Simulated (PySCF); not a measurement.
Gas-phase reaction: 3 SiHF2 ⇌ 2 SiHF3 + Si + H

Energies from PySCF, thermal terms from the rigid-rotor harmonic-oscillator model, ideal gas at 1 bar. † marks an energy on the PBE0/def2-TZVP geometry and frequencies; other levels use their own. MP2 and CCSD(T) freeze the core. Open shells (unrestricted): SiHF2 (multiplicity 2), Si (multiplicity 3, electronic degeneracy 9), H (multiplicity 2); the rest are closed-shell singlets. Spin-orbit splitting is ignored; it lowers the true energy and changes the entropy of Si. SiHF2: computed as isolated molecules; such fragments, hydroxides, amides, oligomers or adducts are transient or little studied in the gas. MP2 isn't extrapolated to the basis-set limit; its ΔH°(298 K) is 0.7 kJ in def2-SVP and 24.0 kJ in def2-TZVPP. CCSD(T) isn't extrapolated to the basis-set limit; its ΔH°(298 K) is -2.0 kJ in def2-SVP and 18.9 kJ in def2-TZVPP. The harmonic model lacks anharmonicity and excited electronic states, which grow with temperature; levels with a mode under 35 cm⁻¹ are left out.

```tsv
level	ΔE electronic, kJ	ΔH°(298 K), kJ	ΔS°(298 K), J/K	ΔG°(1400 K), kJ
BLYP/def2-TZVP†	92	87	23	40
CCSD(T)/def2-SVP†	2	-2	23	-50
HF/def2-TZVP†	8	3	23	-45
M06-2X/def2-TZVP†	64	60	23	12
MP2/def2-SVP†	5	1	23	-47
MP2/def2-TZVPP†	29	24	23	-24
PBE/def2-SVP	86	83	23	35
PBE0/def2-QZVP†	78	73	23	25
PBE0/def2-TZVP	74	70	23	22
LDA/def2-TZVP†	108	103	23	55
```
ΔH° is lowest at CCSD(T)/def2-SVP† and highest at LDA/def2-TZVP†. No reference value is set beside these.
